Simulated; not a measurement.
The gradient vanishes at this geometry of C4H11Ge (charge +1), reached from a start meant as [C4H11Ge]+.

```xyz
16

C     -0.0084     1.1230    -0.7642
C     -0.0927    -0.2028     0.0626
C     -0.1000    -1.4389    -0.8137
C     -1.2051    -0.1780     1.0935
Ge     1.6201     0.3812     0.7125
H     -0.8759     1.7567    -0.5747
H      0.8407     1.8409    -0.5190
H      0.1319     0.9288    -1.8265
H     -0.0698    -2.3464    -0.2096
H     -1.0275    -1.4595    -1.3941
H      0.7333    -1.4652    -1.5190
H     -1.1731    -1.0651     1.7270
H     -1.1722     0.7055     1.7353
H     -2.1691    -0.1754     0.5756
H      1.6942     1.3892     1.8593
H      2.8735     0.2062    -0.1449
```
Charge +1, spin multiplicity 1.

### Question
Is this stationary point a minimum or a saddle point for PBE0/def2-TZVP, unrestricted? Give the evidence from the Hessian.

### Answer
Minimum. Modes (cm⁻¹): 49, 212, 248, 257, 284, 306, 346, 376, 449, 511, 543, 617, 741, 844, 928, 971, 974, 990, 1032, 1161, 1226, 1237, 1397, 1407, 1412, 1433, 1470, 1480, 1491, 1500, 1509, 2185, 2226, 2653, 3050, 3052, 3095, 3122, 3124, 3148, 3151, 3185. No other multiplicity that converged ends lower. At this point <S²> = 0.00.
